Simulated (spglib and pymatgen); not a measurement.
Space group Pna2₁ (No. 33); a = 9.4638 Å, b = 8.2610 Å, c = 4.9144 Å, α = β = γ = 90.00°

| atom | site | symmetry | x | y | z |
|---|---|---|---|---|---|
| Li | 4a | 1 | 0.3951 | 0.0527 | 0.4947 |
| Li | 4a | 1 | 0.1247 | 0.1386 | 0.5063 |
| Li | 4a | 1 | 0.1488 | 0.9466 | 0.0029 |
| Cu | 4a | 1 | 0.1286 | 0.7604 | 0.4997 |
| F | 4a | 1 | 0.0116 | 0.9180 | 0.3243 |
| F | 4a | 1 | 0.4773 | 0.2551 | 0.3250 |
| F | 4a | 1 | 0.0234 | 0.5928 | 0.3433 |
| F | 4a | 1 | 0.2707 | 0.4396 | 0.1469 |
| F | 4a | 1 | 0.2402 | 0.7664 | 0.1827 |
| F | 4a | 1 | 0.2521 | 0.1107 | 0.1813 |

Task: List all atoms of the conventional cell.

Result: 40 atoms, in fractional coordinates:

```json
[
 {"atom": "Li", "x": "0.1049", "y": "0.5527", "z": "0.9947"},
 {"atom": "Li", "x": "0.3951", "y": "0.0527", "z": "0.4947"},
 {"atom": "Li", "x": "0.6049", "y": "0.9473", "z": "0.9947"},
 {"atom": "Li", "x": "0.8951", "y": "0.4473", "z": "0.4947"},
 {"atom": "Li", "x": "0.1247", "y": "0.1386", "z": "0.5063"},
 {"atom": "Li", "x": "0.3753", "y": "0.6386", "z": "0.0063"},
 {"atom": "Li", "x": "0.6247", "y": "0.3614", "z": "0.5063"},
 {"atom": "Li", "x": "0.8753", "y": "0.8614", "z": "0.0063"},
 {"atom": "Li", "x": "0.1488", "y": "0.9466", "z": "0.0029"},
 {"atom": "Li", "x": "0.3512", "y": "0.4466", "z": "0.5029"},
 {"atom": "Li", "x": "0.6488", "y": "0.5534", "z": "0.0029"},
 {"atom": "Li", "x": "0.8512", "y": "0.0534", "z": "0.5029"},
 {"atom": "Cu", "x": "0.1286", "y": "0.7604", "z": "0.4997"},
 {"atom": "Cu", "x": "0.3714", "y": "0.2604", "z": "0.9997"},
 {"atom": "Cu", "x": "0.6286", "y": "0.7396", "z": "0.4997"},
 {"atom": "Cu", "x": "0.8714", "y": "0.2396", "z": "0.9997"},
 {"atom": "F", "x": "0.0116", "y": "0.9180", "z": "0.3243"},
 {"atom": "F", "x": "0.4884", "y": "0.4180", "z": "0.8243"},
 {"atom": "F", "x": "0.5116", "y": "0.5820", "z": "0.3243"},
 {"atom": "F", "x": "0.9884", "y": "0.0820", "z": "0.8243"},
 {"atom": "F", "x": "0.0227", "y": "0.7551", "z": "0.8250"},
 {"atom": "F", "x": "0.4773", "y": "0.2551", "z": "0.3250"},
 {"atom": "F", "x": "0.5227", "y": "0.7449", "z": "0.8250"},
 {"atom": "F", "x": "0.9773", "y": "0.2449", "z": "0.3250"},
 {"atom": "F", "x": "0.0234", "y": "0.5928", "z": "0.3433"},
 {"atom": "F", "x": "0.4766", "y": "0.0928", "z": "0.8433"},
 {"atom": "F", "x": "0.5234", "y": "0.9072", "z": "0.3433"},
 {"atom": "F", "x": "0.9766", "y": "0.4072", "z": "0.8433"},
 {"atom": "F", "x": "0.2293", "y": "0.9396", "z": "0.6469"},
 {"atom": "F", "x": "0.2707", "y": "0.4396", "z": "0.1469"},
 {"atom": "F", "x": "0.7293", "y": "0.5604", "z": "0.6469"},
 {"atom": "F", "x": "0.7707", "y": "0.0604", "z": "0.1469"},
 {"atom": "F", "x": "0.2402", "y": "0.7664", "z": "0.1827"},
 {"atom": "F", "x": "0.2598", "y": "0.2664", "z": "0.6827"},
 {"atom": "F", "x": "0.7402", "y": "0.7336", "z": "0.1827"},
 {"atom": "F", "x": "0.7598", "y": "0.2336", "z": "0.6827"},
 {"atom": "F", "x": "0.2479", "y": "0.6107", "z": "0.6813"},
 {"atom": "F", "x": "0.2521", "y": "0.1107", "z": "0.1813"},
 {"atom": "F", "x": "0.7479", "y": "0.8893", "z": "0.6813"},
 {"atom": "F", "x": "0.7521", "y": "0.3893", "z": "0.1813"}
]
```

Structure: Materials Project mp-759234, relaxed with DFT. (spglib and pymatgen; tolerance 0.01 Å.)
